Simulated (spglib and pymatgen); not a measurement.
Input:

```
Mn2GaCu3
1.0
    4.88674     0.00000     0.00000
   -2.44337     4.23204     0.00000
    0.00000     0.00000     7.81682
Mn Ga Cu
4 2 6
Direct
  0.66667   0.33333   0.93824
  0.33333   0.66667   0.06176
  0.33333   0.66667   0.43824
  0.66667   0.33333   0.56176
  0.00000   0.00000   0.00000
  0.00000   0.00000   0.50000
  0.17129   0.34258   0.75000
  0.82871   0.65742   0.25000
  0.82871   0.17129   0.25000
  0.17129   0.82871   0.75000
  0.65742   0.82871   0.75000
  0.34258   0.17129   0.25000
```

**Question.** Determine the space group and list the independent atoms.

**Answer.** Hexagonal, point group 6/mmm, Pearson symbol hP12; the primitive cell holds 12 atoms. Sites, in one of the equivalent choices of origin:

Space group P6₃/mmc (No. 194); a = 4.8867 Å, b = 4.8867 Å, c = 7.8168 Å, α = 90.00°, β = 90.00°, γ = 120.00°

```tsv
atom	site	symmetry	x	y	z
Mn	4f	3m.	0.3333	0.6667	0.0618
Ga	2a	-3m.	0.0000	0.0000	0.0000
Cu	6h	mm2	0.3426	0.1713	0.2500
```

Coordinates from mp-1222029 of the Materials Project (computed, not measured). Analysis: spglib and pymatgen, 0.01 Å.
